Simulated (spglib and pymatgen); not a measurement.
Space group Cmmm (No. 65); a = 3.536 Å, b = 3.912 Å, c = 4.054 Å, α = β = γ = 90.00°

```tsv
atom	site	symmetry	x	y	z
Al	2a	mmm	0.0000	0.0000	0.0000
V	2c	mmm	0.0000	0.5000	0.5000
```

All V atoms are moved by 0.15 Å along [001], the rest is kept.

### Question
What space group results, and how do the sites split?

### Answer
Orthorhombic, point group mm2 (order 4, from 8), Pearson symbol oS4. Sites in one of the equivalent settings:

Space group Cmm2 (No. 35); a = 3.5363 Å, b = 3.9122 Å, c = 4.0544 Å, α = 90.00°, β = 90.00°, γ = 90.00°

```json
[
 {"atom": "Al", "site": "2a", "symmetry": "mm2", "x": "0.0000", "y": "0.0000", "z": "0.0000"},
 {"atom": "V", "site": "2b", "symmetry": "mm2", "x": "0.0000", "y": "0.5000", "z": "0.5370"}
]
```

Structure: Materials Project mp-1228001, relaxed with DFT. By spglib and pymatgen, symprec 0.01 Å.
